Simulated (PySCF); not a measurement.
Gas-phase reaction: 2 NH + C2H5 = (CH3)2NH + N

Computed with PySCF and rigid-rotor harmonic-oscillator thermochemistry at 1 bar. † marks an energy on the PBE0/def2-TZVP geometry and frequencies; other levels use their own. CCSD(T) freezes the core. 6-31G* has spherical d functions here. Open shells (unrestricted): NH (multiplicity 3), C2H5 (multiplicity 2), N (multiplicity 4); the rest are closed-shell singlets. B3LYP is the form with VWN-RPA correlation. CCSD(T) isn't extrapolated to the basis-set limit.

```json
[
 {"level": "B3LYP/6-31G*", "ΔH°(298 K), kJ": "…"},
 {"level": "B3LYP/def2-TZVP†", "ΔH°(298 K), kJ": "…"},
 {"level": "BLYP/def2-TZVP†", "ΔH°(298 K), kJ": "…"},
 {"level": "CCSD(T)/def2-SVP†", "ΔH°(298 K), kJ": "…"},
 {"level": "CCSD(T)/def2-TZVPP†", "ΔH°(298 K), kJ": "-375"},
 {"level": "HF/6-31G*", "ΔH°(298 K), kJ": "-244"},
 {"level": "M06-2X/def2-TZVP†", "ΔH°(298 K), kJ": "-385"},
 {"level": "PBE/def2-TZVP†", "ΔH°(298 K), kJ": "-360"},
 {"level": "LDA/def2-TZVP†", "ΔH°(298 K), kJ": "-475"},
 {"level": "ωB97M-V/def2-TZVP†", "ΔH°(298 K), kJ": "-377"},
 {"level": "ωB97X-V/def2-TZVP†", "ΔH°(298 K), kJ": "-378"}
]
```

Q: Complete the blanks.

A: 
- B3LYP/6-31G*, ΔH°(298 K), kJ: -360
- B3LYP/def2-TZVP†, ΔH°(298 K), kJ: -338
- BLYP/def2-TZVP†, ΔH°(298 K), kJ: -328
- CCSD(T)/def2-SVP†, ΔH°(298 K), kJ: -382
